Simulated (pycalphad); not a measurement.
CALPHAD calculation (pycalphad, COST 507 light-alloy database (1999)), 1 atm. These are 1990s assessments: newer ones move some temperatures and phases. Diffusion is slow at the low end, where real alloys seldom reach equilibrium.

Task: How does the equilibrium phase assembly of Mg-0.2734Al-4.785Li (wt.%) change on cooling from 1050 K to 350 K?

Result: 
| T (K) | phases above | phases below |
|---|---|---|
| 887.8 | LIQUID | HCP_A3 + LIQUID |
| 867.5 | HCP_A3 + LIQUID | HCP_A3 |
| 494.7 | HCP_A3 | ALLI + HCP_A3 |
Changes were sought between steps of 20 K, so a narrower field can be missed.

Database names, with the compositions (at.%) that they take in these runs: ALLI: Li 50 Al 44 Mg 6. HCP_A3 is hcp.
